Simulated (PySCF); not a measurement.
Gas-phase reaction: B(CH3)3 + 3 H2 ⇌ BH3 + 3 CH4

Method: PySCF energies plus ideal-gas RRHO corrections (1 bar). † marks an energy on the PBE0/def2-TZVP geometry and frequencies. MP2 and CCSD(T) freeze the core. All species are closed-shell singlets. Methyl groups turn as free rotors in B(CH3)3. MP2 isn't extrapolated to the basis-set limit; its ΔH°(298 K) is -13.8 kJ in def2-SVP and -3.5 kJ in def2-TZVPP. CCSD(T) isn't extrapolated to the basis-set limit. The harmonic model lacks anharmonicity and excited electronic states, which grow with temperature; levels with a mode under 35 cm⁻¹ are left out.

```csv
level,"ΔE electronic, kJ","ΔH°(298 K), kJ","ΔS°(298 K), J/K","ΔG°(600 K), kJ"
BLYP/def2-TZVP†,-67,-24,38,-42
CCSD(T)/def2-SVP†,-68,-25,38,-43
HF/def2-TZVP†,-118,-75,38,-93
MP2/def2-TZVPP†,-46,-4,38,-21
PBE0/def2-QZVP†,-54,-11,38,-29
PBE0/def2-SVP†,-51,-8,38,-26
r2SCAN/def2-TZVP†,-38,5,38,-13
ωB97X-V/def2-TZVP†,-53,-10,38,-28
```
ΔH° is lowest at HF/def2-TZVP† and highest at r2SCAN/def2-TZVP†. No reference value is set beside these.
